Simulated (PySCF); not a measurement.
Gas-phase reaction: GeH₄ + GeH₂ → 2 GeH₃

Computed with PySCF and rigid-rotor harmonic-oscillator thermochemistry at 1 bar. † marks an energy on the PBE0/def2-TZVP geometry and frequencies; other levels use their own. CCSD(T) freezes the core. 6-31G* has spherical d functions here. Open shells (unrestricted): GeH₃ (multiplicity 2); the rest are closed-shell singlets. Ge: all electrons, no relativistic terms. GeH₂, GeH₃: computed as isolated molecules; such fragments, hydroxides, amides, oligomers or adducts are transient or little studied in the gas. CCSD(T) isn't extrapolated to the basis-set limit.

```csv
level,"ΔH°(298 K), kJ"
CCSD(T)/def2-TZVPP†,?
HF/6-31G*,49
PBE/def2-SVP,98
PBE0/def2-TZVP,?
ωB97X-V/def2-TZVP†,110
```

### Question
What belongs in the gaps?

### Answer

- CCSD(T)/def2-TZVPP†, ΔH°(298 K), kJ: 101
- PBE0/def2-TZVP, ΔH°(298 K), kJ: 90
